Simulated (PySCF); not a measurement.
Gas-phase reaction: SnCl₄ + 2 HCl → SnH₂Cl₂ + 4 Cl

Computed with PySCF and rigid-rotor harmonic-oscillator thermochemistry at 1 bar. † marks an energy on the PBE0/def2-TZVP geometry and frequencies; other levels use their own. Open shells (unrestricted): Cl (multiplicity 2, electronic degeneracy 6); the rest are closed-shell singlets. Spin-orbit splitting is ignored; it lowers the true energy and changes the entropy of Cl. B3LYP is the form with VWN-RPA correlation. Sn: scalar-relativistic def2 core potential, no spin-orbit coupling. SnH₂Cl₂: computed as isolated molecules; such fragments, hydroxides, amides, oligomers or adducts are transient or little studied in the gas. The harmonic model lacks anharmonicity and excited electronic states, which grow with temperature; levels with a mode under 35 cm⁻¹ are left out. Soft modes under 120 cm⁻¹ make the harmonic entropy rough for SnCl₄, SnH₂Cl₂.

```
level               ΔE electronic, kJ  ΔH°(298 K), kJ  ΔS°(298 K), J/K  ΔG°(1000 K), kJ
------------------  -----------------  --------------  ---------------  ---------------
B3LYP/def2-TZVP†                  935             930              246              681
PBE/def2-TZVP†                   1011            1005              246              757
PBE0/def2-TZVP                    983             978              246              729
ωB97M-V/def2-TZVP†                998             993              246              744
ωB97X-V/def2-TZVP†                985             979              246              731
```
ΔH° is lowest at B3LYP/def2-TZVP† and highest at PBE/def2-TZVP†. No reference value is set beside these.
